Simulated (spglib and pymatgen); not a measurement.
Input:

```xyz
16
Lattice="7.3368 0.0000 0.0000 0.0000 6.9262 0.0000 0.0000 0.0000 5.5389" Properties=species:S:1:pos:R:3 pbc="T T T"
Tb     3.4572     5.1947     0.7926
Tb     3.8795     1.7316     4.7462
Tb     0.2112     1.7316     3.5620
Tb     7.1256     5.1947     1.9768
Si     0.9037     5.1947     4.7444
Si     6.4331     1.7316     0.7945
Si     2.7647     1.7316     1.9749
Si     4.5721     5.1947     3.5639
Pd     2.3704     3.8234     3.2866
Pd     4.9664     3.1028     2.2522
Pd     1.2980     3.1028     0.5172
Pd     6.0387     3.8234     5.0216
Pd     6.0387     6.5659     5.0216
Pd     1.2980     0.3603     0.5172
Pd     4.9664     0.3603     2.2522
Pd     2.3704     6.5659     3.2866
```

Task: What is the symmetry of this crystal? Give space group, standard cell and sites.

Result: Orthorhombic, point group mmm, Pearson symbol oP16; the primitive cell holds 16 atoms. Sites, in one of the equivalent choices of origin:

Space group Pnma (No. 62); a = 7.337 Å, b = 6.926 Å, c = 5.539 Å, α = β = γ = 90.00°

```tsv
atom	site	symmetry	x	y	z
Tb	4c	.m.	0.0288	0.2500	0.6431
Si	4c	.m.	0.3768	0.2500	0.3566
Pd	8d	1	0.1769	0.0520	0.0934
```

The structure is the DFT-relaxed one (GGA, GGA+U or r2SCAN) of Materials Project entry mp-1208310. By spglib and pymatgen, symprec 0.01 Å.
